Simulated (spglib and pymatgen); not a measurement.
# TbFeSi: one structure

Space group P4/nmm, origin choice 1 (No. 129); a = b = 4.0458 Å, c = 6.4418 Å, α = β = γ = 90.00°

```csv
atom,site,symmetry,x,y,z
Tb,2c,4mm,0.0000,0.5000,0.3122
Fe,2a,-4m2,0.0000,0.0000,0.0000
Si,2c,4mm,0.5000,0.0000,0.1767
```

### Question
Which lines does a powder of this crystal give with Cu Kα1 radiation (λ = 1.54056 Å)?

### Answer
Simulated powder pattern, Cu Kα1, λ = 1.54056 Å (kinematic, ideal powder, no thermal factors, no anomalous dispersion; the 30 strongest lines at most, above 1 %, up to 2θ = 90°):

```csv
2θ (°),d (Å),I/Imax (%),hkl
13.74,6.442,2.1,(001)
25.99,3.426,100,(101)
27.67,3.221,7.4,(002)
31.24,2.861,36,(110)
34.27,2.615,39,(111)
35.60,2.520,56,(102)
42.04,2.147,15,(003)
42.22,2.139,69,(112)
44.76,2.023,49,(200)
47.92,1.897,4.3,(103)
52.49,1.742,31,(211)
53.30,1.717,3.9,(113)
53.44,1.713,5.2,(202)
58.46,1.577,27,(212)
61.97,1.496,21,(104)
63.09,1.472,18,(203)
65.16,1.430,16,(220)
66.58,1.403,1.9,(114)
67.66,1.384,3.0,(213)
71.40,1.320,6.1,(301)
72.20,1.307,2.3,(222)
74.04,1.279,6.5,(310)
75.73,1.255,7.2,(311)
76.52,1.244,6.1,(302)
79.63,1.203,21,(214)
80.64,1.190,8.7,(223)
80.76,1.189,20,(312)
81.95,1.175,9.1,(115)
88.34,1.105,7.3,(321)
88.99,1.099,2.2,(313)
```

Structure: Materials Project mp-21363, relaxed with DFT. Worked out with spglib and pymatgen to 0.01 Å.
